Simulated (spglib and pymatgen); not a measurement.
Space group I-4 (No. 82); a = 5.6647 Å, b = 5.6647 Å, c = 8.1498 Å, α = 90.00°, β = 90.00°, γ = 90.00°

| atom | site | symmetry | x | y | z |
|---|---|---|---|---|---|
| Ba | 2a | -4.. | 0.0000 | 0.0000 | 0.0000 |
| La | 2b | -4.. | 0.0000 | 0.0000 | 0.5000 |
| Mg | 2d | -4.. | 0.5000 | 0.0000 | 0.2500 |
| Ru | 2c | -4.. | 0.0000 | 0.5000 | 0.2500 |
| O | 4f | 2.. | 0.0000 | 0.5000 | 0.0066 |
| O | 8g | 1 | 0.2897 | 0.3031 | 0.2326 |

### Question
List all atoms of the conventional cell.

### Answer
20 atoms, in fractional coordinates:

```json
[
 {"atom": "Ba", "x": "0.0000", "y": "0.0000", "z": "0.0000"},
 {"atom": "Ba", "x": "0.5000", "y": "0.5000", "z": "0.5000"},
 {"atom": "La", "x": "0.0000", "y": "0.0000", "z": "0.5000"},
 {"atom": "La", "x": "0.5000", "y": "0.5000", "z": "0.0000"},
 {"atom": "Mg", "x": "0.0000", "y": "0.5000", "z": "0.7500"},
 {"atom": "Mg", "x": "0.5000", "y": "0.0000", "z": "0.2500"},
 {"atom": "Ru", "x": "0.0000", "y": "0.5000", "z": "0.2500"},
 {"atom": "Ru", "x": "0.5000", "y": "0.0000", "z": "0.7500"},
 {"atom": "O", "x": "0.0000", "y": "0.5000", "z": "0.0066"},
 {"atom": "O", "x": "0.0000", "y": "0.5000", "z": "0.4934"},
 {"atom": "O", "x": "0.5000", "y": "0.0000", "z": "0.5066"},
 {"atom": "O", "x": "0.5000", "y": "0.0000", "z": "0.9934"},
 {"atom": "O", "x": "0.1969", "y": "0.7897", "z": "0.2674"},
 {"atom": "O", "x": "0.2103", "y": "0.1969", "z": "0.7326"},
 {"atom": "O", "x": "0.2897", "y": "0.3031", "z": "0.2326"},
 {"atom": "O", "x": "0.3031", "y": "0.7103", "z": "0.7674"},
 {"atom": "O", "x": "0.6969", "y": "0.2897", "z": "0.7674"},
 {"atom": "O", "x": "0.7103", "y": "0.6969", "z": "0.2326"},
 {"atom": "O", "x": "0.7897", "y": "0.8031", "z": "0.7326"},
 {"atom": "O", "x": "0.8031", "y": "0.2103", "z": "0.2674"}
]
```

The structure is the DFT-relaxed one (GGA, GGA+U or r2SCAN) of Materials Project entry mp-39249. Analysis: spglib and pymatgen, 0.01 Å.
